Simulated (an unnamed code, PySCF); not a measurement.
Two conformers of C3H5NO (SMILES N#CCCO), B3LYP-D3(BJ)/def2-TZVP minima.
Conformer 1 (charge 0, multiplicity 1):
```xyz
10

N      2.15971     1.31432     0.46263
C      1.47669     0.42671     0.20096
C      0.54194    -0.64476    -0.12037
C     -0.90899    -0.20442     0.13701
O     -1.29292     0.88515    -0.67367
H      0.78206    -1.52338     0.48362
H      0.66235    -0.91389    -1.17164
H     -1.04105     0.01756     1.20124
H     -1.57178    -1.02929    -0.12331
H     -0.80801     1.67199    -0.39648
```
Conformer 2 (charge 0, multiplicity 1):
```xyz
10

N      2.75635     0.79847    -0.23999
C      1.77911     0.23418    -0.01944
C      0.51570    -0.44368     0.23892
C     -0.67770     0.32326    -0.35677
O     -1.89041    -0.37406    -0.14829
H      0.54910    -1.44769    -0.18848
H      0.39119    -0.55208     1.31973
H     -0.71233     1.33556     0.05746
H     -0.55325     0.40859    -1.43565
H     -2.15775    -0.28254     0.77250
```

No zero-point or thermal terms.

Codes used: unnamed code (Gaussian orbitals); PySCF for the dispersion terms. Values without a source in brackets are computed.

**Question.** What electronic energy of conformer 2 less that of conformer 1 does B3LYP-D4/def2-TZVPP give?

**Answer.** 1.2 kcal/mol

The unnamed code is a quantum-chemistry and plane-wave program.
